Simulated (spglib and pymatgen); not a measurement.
Total pair distribution g(r) of the ideal crystal, all pairs weighted alike, broadened by a Gaussian of σ = 0.08 Å:

```
r (Å)  g(r)
-----  ----
2.3    0.00
2.4    0.02
2.5    0.19
2.6    0.54
2.7    1.02
2.8    2.62
2.9    4.12
3.0    3.48
3.1    1.75
3.2    1.28
3.3    2.02
3.4    1.81
3.5    1.19
3.6    0.65
3.7    0.52
3.8    0.24
3.9    0.28
4.0    0.39
4.1    0.19
4.2    0.52
4.3    1.15
4.4    1.11
4.5    0.63
4.6    0.17
4.7    0.44
4.8    1.16
4.9    0.90
5.0    0.40
5.1    0.41
5.2    0.99
5.3    1.38
5.4    2.15
5.5    2.35
5.6    1.44
5.7    0.93
5.8    1.69
5.9    1.99
6.0    1.69
```

**Question.** Pick the candidate that matches the pair distribution.
A) Zr3Al2, P4₂/mnm (No. 136), a = b = 7.6536 Å, c = 6.9833 Å, α = β = γ = 90.00°
B) AlN, F-43m (No. 216), a = b = c = 4.3680 Å, α = β = γ = 90.00°
C) Zr5Ga4, P6₃/mcm (No. 193), a = b = 8.3759 Å, c = 5.7552 Å, α = β = 90.00°, γ = 120.00°
D) Zr5Sn4, P6₃/mcm (No. 193), a = b = 8.8277 Å, c = 5.9551 Å, α = β = 90.00°, γ = 120.00°

**Answer.** A, Zr3Al2, P4₂/mnm (No. 136), a = b = 7.6536 Å, c = 6.9833 Å, α = β = γ = 90.00°

Other candidates: AlN, DFT-relaxed, Materials Project mp-1700; Zr5Ga4, DFT-relaxed, Materials Project mp-1188336; Zr5Sn4, DFT-relaxed, Materials Project mp-543001.

The structure is the DFT-relaxed one (GGA, GGA+U or r2SCAN) of Materials Project entry mp-13470. By spglib and pymatgen, symprec 0.01 Å.
